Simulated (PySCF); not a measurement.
Gas-phase reaction: 2 AlCl2F + 2 F → 2 AlClF2 + Cl2

Method: PySCF energies plus ideal-gas RRHO corrections (1 bar). 'Table' is the NASA 1993 thermochemical table (part measured, part estimated). † marks an energy on the PBE0/def2-TZVP geometry and frequencies; other levels use their own. 6-31G* has spherical d functions here. Open shells (unrestricted): F (multiplicity 2, electronic degeneracy 6); the rest are closed-shell singlets. Spin-orbit splitting is ignored; it lowers the true energy and changes the entropy of F. B3LYP is the form with VWN-RPA correlation. The harmonic model lacks anharmonicity and excited electronic states, which grow with temperature; levels with a mode under 35 cm⁻¹ are left out. The table's entry may be an old estimate for AlCl2F, AlClF2 (not checked at source).

log10 K (1 bar standard state):

| T (K) | table | B3LYP/6-31G* | B3LYP/def2-TZVP† | BLYP/def2-TZVP† |
|---|---|---|---|---|
| 1000 | 23.4 | 21.7 | 22.6 | 24.4 |
| 1200 | 18.3 | 16.9 | 17.7 | 19.2 |
| 1400 | 14.6 | 13.5 | 14.1 | 15.4 |
| 1600 | 11.9 | 10.9 | 11.5 | 12.6 |
| 2000 | 8.1 | 7.3 | 7.7 | 8.7 |
Ten kJ in ΔG° is worth 0.52 decades in K at 1000 K and 0.26 at 2000 K.
